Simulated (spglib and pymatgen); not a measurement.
```cif
data_Cr2P16W6
_chemical_formula_sum 'Cr2 P16 W6'
_space_group_name_H-M_alt 'Cm'
_space_group_IT_number 8
_space_group_name_Hall 'C -2y'
_cell_length_a 8.45227
_cell_length_b 3.15287
_cell_length_c 13.00053
_cell_angle_alpha 90.000
_cell_angle_beta 95.318
_cell_angle_gamma 90.000
loop_
_atom_site_label
_atom_site_type_symbol
_atom_site_symmetry_multiplicity
_atom_site_Wyckoff_symbol
_atom_site_fract_x
_atom_site_fract_y
_atom_site_fract_z
_atom_site_occupancy
Cr1 Cr 2 a 0.44580 0.00000 0.60360 1
P1 P 2 a 0.14990 0.00000 0.55420 1
P2 P 2 a 0.15060 0.50000 0.04940 1
P3 P 2 a 0.34830 0.00000 0.94630 1
P4 P 2 a 0.35040 0.50000 0.45840 1
P5 P 2 a 0.37740 0.50000 0.72890 1
P6 P 2 a 0.37610 0.00000 0.24030 1
P7 P 2 a 0.12130 0.50000 0.75470 1
P8 P 2 a 0.12520 0.00000 0.26540 1
W1 W 2 a 0.44520 0.50000 0.10360 1
W2 W 2 a 0.05400 0.00000 0.89290 1
W3 W 2 a 0.05590 0.50000 0.40240 1
```

Q: List the strongest reflections for Cu Kα1 radiation (λ = 1.54056 Å).

A: Simulated powder pattern, Cu Kα1, λ = 1.54056 Å (kinematic, ideal powder, no thermal factors, no anomalous dispersion; the 30 strongest lines at most, above 1 %, up to 2θ = 90°):

```json
[
 {"2θ (°)": "6.82", "d (Å)": "12.945", "I/Imax (%)": "68", "hkl": "(001)"},
 {"2θ (°)": "13.67", "d (Å)": "6.472", "I/Imax (%)": "45", "hkl": "(002)"},
 {"2θ (°)": "21.10", "d (Å)": "4.208", "I/Imax (%)": "100", "hkl": "(200)"},
 {"2θ (°)": "24.11", "d (Å)": "3.688", "I/Imax (%)": "25", "hkl": "(-2 0 2)"},
 {"2θ (°)": "26.29", "d (Å)": "3.387", "I/Imax (%)": "54", "hkl": "(202)"},
 {"2θ (°)": "27.54", "d (Å)": "3.236", "I/Imax (%)": "36", "hkl": "(004)"},
 {"2θ (°)": "30.82", "d (Å)": "2.899", "I/Imax (%)": "45", "hkl": "(-1 1 1)"},
 {"2θ (°)": "31.27", "d (Å)": "2.858", "I/Imax (%)": "80", "hkl": "(111)"},
 {"2θ (°)": "33.30", "d (Å)": "2.688", "I/Imax (%)": "36", "hkl": "(-2 0 4)"},
 {"2θ (°)": "36.27", "d (Å)": "2.474", "I/Imax (%)": "94", "hkl": "(-1 1 3)"},
 {"2θ (°)": "36.53", "d (Å)": "2.458", "I/Imax (%)": "18", "hkl": "(204)"},
 {"2θ (°)": "41.84", "d (Å)": "2.157", "I/Imax (%)": "32", "hkl": "(006)"},
 {"2θ (°)": "43.97", "d (Å)": "2.058", "I/Imax (%)": "24", "hkl": "(-4 0 2)"},
 {"2θ (°)": "44.22", "d (Å)": "2.047", "I/Imax (%)": "57", "hkl": "(311)"},
 {"2θ (°)": "45.82", "d (Å)": "1.979", "I/Imax (%)": "51", "hkl": "(-1 1 5)"},
 {"2θ (°)": "46.57", "d (Å)": "1.949", "I/Imax (%)": "32", "hkl": "(402)"},
 {"2θ (°)": "46.82", "d (Å)": "1.939", "I/Imax (%)": "59", "hkl": "(-3 1 3)"},
 {"2θ (°)": "47.41", "d (Å)": "1.916", "I/Imax (%)": "46", "hkl": "(115)"},
 {"2θ (°)": "49.17", "d (Å)": "1.851", "I/Imax (%)": "24", "hkl": "(206)"},
 {"2θ (°)": "49.39", "d (Å)": "1.844", "I/Imax (%)": "22", "hkl": "(-4 0 4)"},
 {"2θ (°)": "49.61", "d (Å)": "1.836", "I/Imax (%)": "33", "hkl": "(313)"},
 {"2θ (°)": "58.50", "d (Å)": "1.576", "I/Imax (%)": "34", "hkl": "(020)+(315)"},
 {"2θ (°)": "59.20", "d (Å)": "1.559", "I/Imax (%)": "17", "hkl": "(-2 0 8)"},
 {"2θ (°)": "62.30", "d (Å)": "1.489", "I/Imax (%)": "13", "hkl": "(-5 1 1)"},
 {"2θ (°)": "70.10", "d (Å)": "1.341", "I/Imax (%)": "13", "hkl": "(317)"},
 {"2θ (°)": "72.04", "d (Å)": "1.310", "I/Imax (%)": "15", "hkl": "(-1 1 9)"},
 {"2θ (°)": "77.88", "d (Å)": "1.226", "I/Imax (%)": "14", "hkl": "(422)"},
 {"2θ (°)": "79.31", "d (Å)": "1.207", "I/Imax (%)": "15", "hkl": "(-5 1 7)"},
 {"2θ (°)": "86.17", "d (Å)": "1.128", "I/Imax (%)": "16", "hkl": "(-7 1 1)"},
 {"2θ (°)": "87.47", "d (Å)": "1.114", "I/Imax (%)": "14", "hkl": "(517)"}
]
```

Structure: Materials Project mp-1226193, relaxed with DFT. (spglib and pymatgen; tolerance 0.01 Å.)
